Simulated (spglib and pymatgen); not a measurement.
```
CELL_PARAMETERS angstrom
     16.19933     0.00000     0.00000
      0.00000     3.96457     0.00000
      0.00000     0.00000     7.07340
ATOMIC_POSITIONS crystal
  Gd 0.03852 0.25000 0.69819
  Gd 0.96148 0.75000 0.30181
  Gd 0.46148 0.75000 0.19819
  Gd 0.53852 0.25000 0.80181
  Gd 0.83873 0.75000 0.74110
  Gd 0.16127 0.25000 0.25890
  Gd 0.66127 0.25000 0.24110
  Gd 0.33873 0.75000 0.75890
  Se 0.18009 0.75000 0.55077
  Se 0.81991 0.25000 0.44923
  Se 0.31991 0.25000 0.05077
  Se 0.68009 0.75000 0.94923
  Se 0.59910 0.75000 0.48867
  Se 0.40090 0.25000 0.51133
  Se 0.90090 0.25000 0.98867
  Se 0.09910 0.75000 0.01133
  O  0.53055 0.25000 0.12780
  O  0.46945 0.75000 0.87220
  O  0.96945 0.75000 0.62780
  O  0.03055 0.25000 0.37220
```

Compute the reciprocal basis b1, b2, b3 (a_i·b_j = 2π δ_ij).

rows in 1/Å:
```
0.3879  0.0000  0.0000
0.0000  1.5848  0.0000
0.0000  0.0000  0.8883
```

Zone volume 0.5460 Å⁻³.

How many irreducible k-points remain of a Γ-centred 2×8×6 mesh, with time reversal?

40 of 96.

The structure is the DFT-relaxed one (GGA, GGA+U or r2SCAN) of Materials Project entry mp-669388. By spglib and pymatgen, symprec 0.01 Å.
